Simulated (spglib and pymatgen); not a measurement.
Space group Fmmm (No. 69); a = 2.8508 Å, b = 3.9943 Å, c = 20.1113 Å, α = β = γ = 90.00°

```csv
atom,site,symmetry,x,y,z
Cr,4a,mmm,0.0000,0.0000,0.0000
Fe,8i,mm2,0.0000,0.0000,0.4004
Fe,8i,mm2,0.0000,0.0000,0.1998
```

Question: Which lines does a powder of this crystal give with Cu Kα radiation (λ = 1.54184 Å)?

Answer: Simulated powder pattern, Cu Kα, λ = 1.54184 Å (kinematic, ideal powder, no thermal factors, no anomalous dispersion; the 30 strongest lines at most, above 1 %, up to 2θ = 90°):

```csv
2θ (°),I/Imax (%),hkl
45.08,25,(0 0 10)
45.11,100,(115)
45.41,24,(020)
65.48,7.3,(200)
65.91,14,(0 2 10)
83.04,7.0,(2 0 10)
83.22,14,(1 1 15)
83.28,7.0,(220)
83.70,14,(135)
```

Structure: Materials Project mp-1226230, relaxed with DFT. Worked out with spglib and pymatgen to 0.01 Å.
